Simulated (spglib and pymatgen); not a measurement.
La3PI3 structure problem

```cif
data_I24La24P8
_chemical_formula_sum 'La24 P8 I24'
_space_group_name_H-M_alt 'I4132'
_space_group_IT_number 214
_space_group_name_Hall 'I 4bd 2c 3'
_cell_length_a 12.55096
_cell_length_b 12.55096
_cell_length_c 12.55096
_cell_angle_alpha 90.000
_cell_angle_beta 90.000
_cell_angle_gamma 90.000
loop_
_atom_site_label
_atom_site_type_symbol
_atom_site_symmetry_multiplicity
_atom_site_Wyckoff_symbol
_atom_site_fract_x
_atom_site_fract_y
_atom_site_fract_z
_atom_site_occupancy
La1 La 24 g 0.10673 0.35673 0.12500 1
P1 P 8 a 0.12500 0.12500 0.12500 1
I1 I 24 h 0.11524 0.13476 0.62500 1
```

### Question
List the strongest reflections for Ag Kα radiation (λ = 0.560885 Å).

### Answer
Simulated powder pattern, Ag Kα, λ = 0.560885 Å (kinematic, ideal powder, no thermal factors, no anomalous dispersion; the 30 strongest lines at most, above 1 %, up to 2θ = 30°):

```json
[
 {"2θ (°)": "3.62", "d (Å)": "8.875", "I/Imax (%)": "4.6", "hkl": "(110)"},
 {"2θ (°)": "6.27", "d (Å)": "5.124", "I/Imax (%)": "8.2", "hkl": "(211)"},
 {"2θ (°)": "9.59", "d (Å)": "3.354", "I/Imax (%)": "39", "hkl": "(321)"},
 {"2θ (°)": "10.26", "d (Å)": "3.138", "I/Imax (%)": "100", "hkl": "(400)"},
 {"2θ (°)": "12.03", "d (Å)": "2.676", "I/Imax (%)": "24", "hkl": "(332)"},
 {"2θ (°)": "13.08", "d (Å)": "2.461", "I/Imax (%)": "1.4", "hkl": "(510)+(431)"},
 {"2θ (°)": "14.52", "d (Å)": "2.219", "I/Imax (%)": "74", "hkl": "(440)"},
 {"2θ (°)": "15.83", "d (Å)": "2.036", "I/Imax (%)": "3.2", "hkl": "(532)+(611)"},
 {"2θ (°)": "17.43", "d (Å)": "1.851", "I/Imax (%)": "5.0", "hkl": "(631)"},
 {"2θ (°)": "17.81", "d (Å)": "1.812", "I/Imax (%)": "26", "hkl": "(444)"},
 {"2θ (°)": "18.18", "d (Å)": "1.775", "I/Imax (%)": "1.0", "hkl": "(543)+(550)"},
 {"2θ (°)": "18.90", "d (Å)": "1.708", "I/Imax (%)": "22", "hkl": "(721)+(633)"},
 {"2θ (°)": "20.27", "d (Å)": "1.594", "I/Imax (%)": "19", "hkl": "(732)+(651)"},
 {"2θ (°)": "20.59", "d (Å)": "1.569", "I/Imax (%)": "12", "hkl": "(800)"},
 {"2θ (°)": "22.76", "d (Å)": "1.421", "I/Imax (%)": "5.1", "hkl": "(752)"},
 {"2θ (°)": "23.06", "d (Å)": "1.403", "I/Imax (%)": "30", "hkl": "(840)"},
 {"2θ (°)": "23.92", "d (Å)": "1.353", "I/Imax (%)": "8.0", "hkl": "(761)+(655)"},
 {"2θ (°)": "25.02", "d (Å)": "1.295", "I/Imax (%)": "7.0", "hkl": "(763)+(932)"},
 {"2θ (°)": "25.29", "d (Å)": "1.281", "I/Imax (%)": "21", "hkl": "(844)"},
 {"2θ (°)": "25.56", "d (Å)": "1.268", "I/Imax (%)": "1.2", "hkl": "(941)+(853)"},
 {"2θ (°)": "26.08", "d (Å)": "1.243", "I/Imax (%)": "5.1", "hkl": "(772)+(10 1 1)"},
 {"2θ (°)": "27.11", "d (Å)": "1.197", "I/Imax (%)": "5.8", "hkl": "(952)+(765)"},
 {"2θ (°)": "28.09", "d (Å)": "1.155", "I/Imax (%)": "1.4", "hkl": "(961)+(10 3 3)"},
 {"2θ (°)": "29.05", "d (Å)": "1.118", "I/Imax (%)": "7.3", "hkl": "(11 2 1)+(10 5 1)"},
 {"2θ (°)": "29.29", "d (Å)": "1.109", "I/Imax (%)": "5.4", "hkl": "(880)"},
 {"2θ (°)": "29.98", "d (Å)": "1.084", "I/Imax (%)": "10", "hkl": "(11 3 2)+(776)"}
]
```

Structure: Materials Project mp-29996, relaxed with DFT. Analysis: spglib and pymatgen, 0.01 Å.
